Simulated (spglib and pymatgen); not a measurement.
```cif
data_Nd2Tm6
_chemical_formula_sum 'Nd2 Tm6'
_space_group_name_H-M_alt 'P63/mmc'
_space_group_IT_number 194
_space_group_name_Hall '-P 6c 2c'
_cell_length_a 7.18903
_cell_length_b 7.18903
_cell_length_c 5.73463
_cell_angle_alpha 90.000
_cell_angle_beta 90.000
_cell_angle_gamma 120.000
loop_
_atom_site_label
_atom_site_type_symbol
_atom_site_symmetry_multiplicity
_atom_site_Wyckoff_symbol
_atom_site_fract_x
_atom_site_fract_y
_atom_site_fract_z
_atom_site_occupancy
Nd1 Nd 2 d 0.66667 0.33333 0.25000 1
Tm1 Tm 6 h 0.16430 0.32860 0.25000 1
```

Compute the powder pattern for neutron radiation (λ = 1.5401 Å).

Simulated powder pattern, neutron, λ = 1.5401 Å (kinematic, ideal powder, no thermal factors, coherent scattering alone; the 30 strongest lines at most, above 1 %, up to 2θ = 90°):

| 2θ (°) | I/Imax (%) | hkl |
|---|---|---|
| 28.64 | 21 | (2 0 -2 0) |
| 31.16 | 24 | (0002) |
| 32.70 | 100 | (2 0 -2 1) |
| 42.83 | 20 | (2 0 -2 2) |
| 50.74 | 30 | (2 2 -4 0) |
| 56.42 | 39 | (2 0 -2 3) |
| 59.31 | 5.9 | (4 0 -4 0) |
| 60.75 | 46 | (2 2 -4 2) |
| 61.68 | 34 | (4 0 -4 1) |
| 64.98 | 7.0 | (0004) |
| 68.52 | 9.6 | (4 0 -4 2) |
| 72.51 | 9.0 | (2 0 -2 4) |
| 79.29 | 24 | (4 0 -4 3) |
| 81.76 | 7.8 | (4 2 -6 0) |
| 83.84 | 45 | (4 2 -6 1) |
| 86.80 | 29 | (2 2 -4 4) |

Structure: Materials Project mp-1186332, relaxed with DFT. By spglib and pymatgen, symprec 0.01 Å.
